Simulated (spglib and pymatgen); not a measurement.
## LiV3O4 structure problem

An unreduced description of a crystal follows.

```cif
data_LiO4V3
_chemical_formula_sum 'Li1 O4 V3'
_space_group_name_H-M_alt 'P 1'
_space_group_IT_number 1
_cell_length_a 4.18478
_cell_length_b 7.84329
_cell_length_c 5.14709
_cell_angle_alpha 48.986
_cell_angle_beta 66.014
_cell_angle_gamma 105.472
loop_
_space_group_symop_operation_xyz
  'x, y, z'
loop_
_atom_site_label
_atom_site_type_symbol
_atom_site_fract_x
_atom_site_fract_y
_atom_site_fract_z
_atom_site_occupancy
Li1 Li 0.01993 0.74508 0.13071 1
O1 O 0.52259 0.49641 0.87672 1
O2 O 0.51993 0.24508 0.63071 1
O3 O 0.51993 0.74508 0.13071 1
O4 O 0.51727 0.99375 0.38470 1
V1 V 0.01993 0.49508 0.88071 1
V2 V 0.01993 0.99508 0.38071 1
V3 V 0.01993 0.24508 0.63071 1
```

### Question
Reduce this cell to its standard setting and name the space group.

### Answer
Tetragonal, point group 4/mmm, Pearson symbol tI16; the primitive cell holds 8 atoms. Sites, in one of the equivalent choices of origin:

Space group I4/mmm (No. 139); a = 4.1848 Å, b = 4.1848 Å, c = 8.4229 Å, α = 90.00°, β = 90.00°, γ = 90.00°

```tsv
atom	site	symmetry	x	y	z
Li	2a	4/mmm	0.0000	0.0000	0.0000
V	2b	4/mmm	0.0000	0.0000	0.5000
V	4d	-4m2	0.0000	0.5000	0.2500
O	4c	mmm.	0.0000	0.5000	0.0000
O	4e	4mm	0.0000	0.0000	0.2487
```

The structure is the DFT-relaxed one (GGA, GGA+U or r2SCAN) of Materials Project entry mp-1222538. Analysis: spglib and pymatgen, 0.01 Å.
